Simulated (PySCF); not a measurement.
Gas-phase reaction: InF + 2 HCl → InH2Cl + ClF

Computed with PySCF (xtb for GFN2) and rigid-rotor harmonic-oscillator thermochemistry at 1 bar. † marks an energy on the PBE0/def2-TZVP geometry and frequencies; other levels use their own. MP2 freezes the core. All species are closed-shell singlets. B3LYP is the form with VWN-RPA correlation. In: scalar-relativistic def2 core potential, no spin-orbit coupling. InH2Cl: computed as isolated molecules; such fragments, hydroxides, amides, oligomers or adducts are transient or little studied in the gas. MP2 isn't extrapolated to the basis-set limit.

| level | ΔH°(298 K), kJ |
|---|---|
| B3LYP/def2-TZVP† | 342 |
| BLYP/def2-TZVP† | 348 |
| GFN2-xTB | 354 |
| HF/def2-TZVP† | 333 |
| MP2/def2-TZVPP† | ___ |
| PBE/def2-SVP | 319 |
| PBE/def2-TZVP† | ___ |
| PBE0/def2-SVP† | ___ |
| LDA/def2-TZVP† | ___ |
| ωB97X-V/def2-TZVP† | 308 |

Q: Complete the blanks.

A: 
- MP2/def2-TZVPP†, ΔH°(298 K), kJ: 357
- PBE/def2-TZVP†, ΔH°(298 K), kJ: 323
- PBE0/def2-SVP†, ΔH°(298 K), kJ: 323
- LDA/def2-TZVP†, ΔH°(298 K), kJ: 294
